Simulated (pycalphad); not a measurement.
An equivalent pycalphad script:

```python
from pycalphad import Database, equilibrium, calculate, variables as v
import numpy as np
db = Database('COST507.tdb')
comps = ['AL', 'CU', 'VA']
phases = ['ALCU_DELTA', 'ALCU_EPSILON', 'ALCU_ETA', 'ALCU_PRIME', 'ALCU_THETA', 'ALCU_ZETA', 'BCC_A2', 'FCC_A1', 'GAMMA_D83', 'GAMMA_H', 'LIQUID']
eq = equilibrium(db, comps, phases, {v.X('CU'): 0.657, v.T: np.arange(2050, 499, -75), v.P: 101325, v.N: 1}, output=['HM', 'SM'])
```

Source of the numbers: pycalphad with the COST 507 light-alloy database (1999); pressure 1 atm. The database dates from 1999; later assessments differ in places, in temperatures and in the compounds included. Phase fractions are per mole of atoms. Diffusion is slow at the low end, where real alloys seldom reach equilibrium.

Results at three of the temperatures:

```
T = 1975.00 K, P = 101325 Pa, N = 1 mol of atoms
G = -149923 J/mol, H = 44931 J/mol, S = 98.66 J/(mol K)  (SER reference)
chemical potentials (J/mol): Al -162415, Cu -143401
phase             fraction      x(Al)      x(Cu)
LIQUID              1.0000     0.3430     0.6570
```

```
T = 1750.00 K, P = 101325 Pa, N = 1 mol of atoms
G = -128154 J/mol, H = 37683 J/mol, S = 94.76 J/(mol K)  (SER reference)
chemical potentials (J/mol): Al -139997, Cu -121971
phase             fraction      x(Al)      x(Cu)
LIQUID              1.0000     0.3430     0.6570
```

```
T = 925.00 K, P = 101325 Pa, N = 1 mol of atoms
G = -60704 J/mol, H = -1489 J/mol, S = 64.02 J/(mol K)  (SER reference)
chemical potentials (J/mol): Al -65752, Cu -58069
phase             fraction      x(Al)      x(Cu)
GAMMA_D83           1.0000     0.3430     0.6570
```

Changes of the phase set, refined by bisection:

```json
[
 {"T (K)": "1285.5", "phases above": "liquid", "phases below": "GAMMA_H + liquid"},
 {"T (K)": "1232.4", "phases above": "GAMMA_H + liquid", "phases below": "bcc + GAMMA_H"},
 {"T (K)": "1158.0", "phases above": "bcc + GAMMA_H", "phases below": "GAMMA_H"},
 {"T (K)": "1147.0", "phases above": "GAMMA_H", "phases below": "GAMMA_D83 + GAMMA_H"},
 {"T (K)": "1121.0", "phases above": "GAMMA_D83 + GAMMA_H", "phases below": "GAMMA_D83"}
]
```

Database names, with the compositions (at.%) that they take in these runs: GAMMA_H: Cu 66 Al 33; GAMMA_D83: Cu 66 Al 34.
